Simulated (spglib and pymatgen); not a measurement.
Here is the system:

```xyz
8
Lattice="7.2122 0.0000 0.0000 0.0000 1.4547 4.6662 0.0000 -1.4547 4.6662" Properties=species:S:1:pos:R:3 pbc="T T T"
Cr     0.0000     0.0000     3.9675
Re     5.8987     0.0000     1.2313
Re     1.3135     0.0000     1.2313
Re     5.0176     0.0000     8.0546
Re     2.1946     0.0000     8.0546
Re     3.6061     0.0000     5.3456
B      0.0000     0.0000     7.0480
B      3.6061     0.0000     2.3966
```

Problem. Find the space group, the conventional cell and the occupied Wyckoff positions.

Solution. Orthorhombic, point group mm2, Pearson symbol oS16; the primitive cell holds 8 atoms. Sites, in one of the equivalent choices of origin:

Space group Amm2 (No. 38); a = 7.2122 Å, b = 2.9094 Å, c = 9.3324 Å, α = β = γ = 90.00°

```
atom  site  symmetry       x       y       z
----  ----  --------  ------  ------  ------
Cr      2a       mm2  0.0000  0.0000  0.4251
Re      4c       .m.  0.1821  0.0000  0.1319
Re      4c       .m.  0.3043  0.0000  0.8631
Re      2b       mm2  0.5000  0.5000  0.0728
B       2a       mm2  0.0000  0.0000  0.7552
B       2b       mm2  0.5000  0.5000  0.7568
```

Coordinates from mp-1226226 of the Materials Project (computed, not measured). Worked out with spglib and pymatgen to 0.01 Å.
